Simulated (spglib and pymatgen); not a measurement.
ErGa$_{3}$ in P6₃/mmc

Space group P6₃/mmc (No. 194); a = b = 6.1950 Å, c = 4.4771 Å, α = β = 90.00°, γ = 120.00°

| atom | site | symmetry | x | y | z |
|---|---|---|---|---|---|
| Er | 2d | -6m2 | 0.6667 | 0.3333 | 0.2500 |
| Ga | 6h | mm2 | 0.1469 | 0.2938 | 0.2500 |

Q: Expand the sites to the full conventional cell.

A: 8 atoms, in fractional coordinates:

```tsv
atom	x	y	z
Er	0.3333	0.6667	0.7500
Er	0.6667	0.3333	0.2500
Ga	0.1469	0.2938	0.2500
Ga	0.1469	0.8531	0.2500
Ga	0.2938	0.1469	0.7500
Ga	0.7062	0.8531	0.2500
Ga	0.8531	0.1469	0.7500
Ga	0.8531	0.7062	0.7500
```

The structure is the DFT-relaxed one (GGA, GGA+U or r2SCAN) of Materials Project entry mp-1184195. Worked out with spglib and pymatgen to 0.01 Å.
